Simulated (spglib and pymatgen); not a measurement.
Space group C2/c (No. 15); a = 16.7375 Å, b = 4.8112 Å, c = 13.9136 Å, α = γ = 90.00°, β = 125.34°

| atom | site | symmetry | x | y | z |
|---|---|---|---|---|---|
| Li | 8f | 1 | 0.1838 | 0.3161 | 0.1327 |
| Cu | 4c | -1 | 0.2500 | 0.2500 | 0.0000 |
| B | 8f | 1 | 0.1516 | 0.1858 | 0.3180 |
| B | 8f | 1 | 0.1254 | 0.2088 | 0.4794 |
| Pb | 8f | 1 | 0.0321 | 0.6828 | 0.1396 |
| O | 8f | 1 | 0.1268 | 0.3056 | 0.2157 |
| O | 8f | 1 | 0.2970 | 0.4444 | 0.1449 |
| O | 8f | 1 | 0.1670 | 0.0364 | 0.0294 |
| O | 8f | 1 | 0.1165 | 0.3115 | 0.3787 |
| O | 8f | 1 | 0.0833 | 0.6197 | 0.0182 |

Primitive lattice vectors (Å):
```
 8.3688  -2.4056   0.0000
 8.3688   2.4056   0.0000
-8.0489   0.0000  11.3492
```

**Question.** Compute the reciprocal basis b1, b2, b3 (a_i·b_j = 2π δ_ij).

**Answer.** rows in 1/Å:
```
 0.3754  -1.3060   0.2662
 0.3754   1.3060   0.2662
 0.0000   0.0000   0.5536
```

Zone volume 0.5428 Å⁻³.

**Question.** How many irreducible k-points remain of a Γ-centred 5×5×2 mesh, with time reversal?

**Answer.** 18 of 50.

The structure is the DFT-relaxed one (GGA, GGA+U or r2SCAN) of Materials Project entry mp-1202669. (spglib and pymatgen; tolerance 0.01 Å.)
